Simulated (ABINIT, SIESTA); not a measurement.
A SIESTA input for a self-consistent single point of MgO (P1, 2 atoms in the cell) (DFT, GGA PBEsol, numerical atomic orbitals DZP, PseudoDojo PBEsol standard norm-conserving potentials (rewritten from UPF to PSML)):

```
# files in the folder: Mg.psml O.psml (PseudoDojo PBEsol standard)
SystemName  MgO
SystemLabel mgo

NumberOfAtoms                2
NumberOfSpecies              2
%block ChemicalSpeciesLabel
  1 12 Mg
  2 8 O
%endblock ChemicalSpeciesLabel
LatticeConstant              1.0 Bohr
%block LatticeVectors
     0.000000000    3.962755683    3.962755683
     3.962755683    0.000000000    3.962755683
     3.962755683    3.962755683    0.000000000
%endblock LatticeVectors
AtomicCoordinatesFormat      ScaledCartesian
%block AtomicCoordinatesAndAtomicSpecies
    -0.014717675    0.005730145    0.020305160  1
     3.977473358    3.957025539    3.942450523  2
%endblock AtomicCoordinatesAndAtomicSpecies

XC.functional                GGA
XC.authors                   PBEsol
PAO.BasisSize                DZP
PAO.EnergyShift              0.01 Ry
MeshCutoff                   350 Ry
%block kgrid.MonkhorstPack
   11   0   0  0.0
    0  11   0  0.0
    0   0  11  0.0
%endblock kgrid.MonkhorstPack
OccupationFunction           FD
ElectronicTemperature        10 K

MaxSCFIterations             150
SCF.Mixer.Method             Broyden
SCF.Mixer.Weight             0.1
SCF.Mixer.History            8
SCF.DM.Tolerance             1.0E-04
Diag.ParallelOverK           true
WriteForces                  true
```

Question: Give the ABINIT input for the same structure, mesh, smearing and functional.

Answer: This is the input that was run; spellings and numerical settings could be chosen otherwise.

```
# MgO, PseudoDojo nc-sr-04 PBEsol standard
pp_dirpath "./"
pseudos "Mg.upf, O.upf"
acell 5.6041828318 5.6041828318 5.6041828318
rprim
         0.0000000000    0.7071067812    0.7071067812
         0.7071067812    0.0000000000    0.7071067812
         0.7071067812    0.7071067812    0.0000000000
natom 2
ntypat 2
znucl 12 8
typat 1 2
xred
         0.0051420000    0.9999820000    0.9963040000
         0.4948580000    0.5000180000    0.5036960000
ecut 84 Ry
occopt 1
nband 10
kptopt 1
ngkpt 11 11 11
nshiftk 1
shiftk 0 0 0
nstep 50
tolvrs 1.0e-10
diemac 12
prtwf 0
prtden 0
enunit 1
```

Basis settings and potentials, where a program has them, do not carry over. This input uses DFT, PBEsol, plane waves, norm-conserving pseudopotentials (PseudoDojo nc-sr-04 PBEsol standard).

The starting cell comes from a database of computed structures (which also holds hypothetical and non-ambient phases and stackings), without a prior relaxation at this level. Its atoms were displaced at random from the sites of space group no. 225.
